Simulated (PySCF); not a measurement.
Gas-phase reaction: Sb2 + 3 HF = SbH3 + SbF3

Energies from PySCF (xtb for GFN2), thermal terms from the rigid-rotor harmonic-oscillator model, ideal gas at 1 bar. † marks an energy on the PBE0/def2-TZVP geometry and frequencies; other levels use their own. All species are closed-shell singlets. Sb: scalar-relativistic def2 core potential, no spin-orbit coupling. The harmonic model lacks anharmonicity and excited electronic states, which grow with temperature; levels with a mode under 35 cm⁻¹ are left out.

ΔH° and ΔS° at 298 K: GFN2-xTB -351 kJ, -228 J/K; M06-2X/def2-TZVP† -213 kJ, -241 J/K; PBE0/def2-SVP† -136 kJ, -241 J/K; r2SCAN/def2-TZVP† -199 kJ, -241 J/K; ωB97M-V/def2-TZVP† -209 kJ, -241 J/K; ωB97X-V/def2-TZVP† -236 kJ, -241 J/K.

Q: With the heat capacities included, give log10 K (1 bar) at 1400, 1600, 1800, 2000, 2500 K from GFN2-xTB, M06-2X/def2-TZVP†, PBE0/def2-SVP†, r2SCAN/def2-TZVP†, ωB97M-V/def2-TZVP†, ωB97X-V/def2-TZVP†.

A: 
```tsv
T (K)	GFN2-xTB	M06-2X/def2-TZVP†	PBE0/def2-SVP†	r2SCAN/def2-TZVP†	ωB97M-V/def2-TZVP†	ωB97X-V/def2-TZVP†
1400	1.6	-4.5	-7.3	-5.0	-4.6	-3.6
1600	0.1	-5.4	-7.9	-5.8	-5.5	-4.6
1800	-1.1	-6.1	-8.3	-6.5	-6.2	-5.4
2000	-2.0	-6.6	-8.6	-6.9	-6.7	-6.0
2500	-3.6	-7.5	-9.1	-7.8	-7.6	-7.0
```
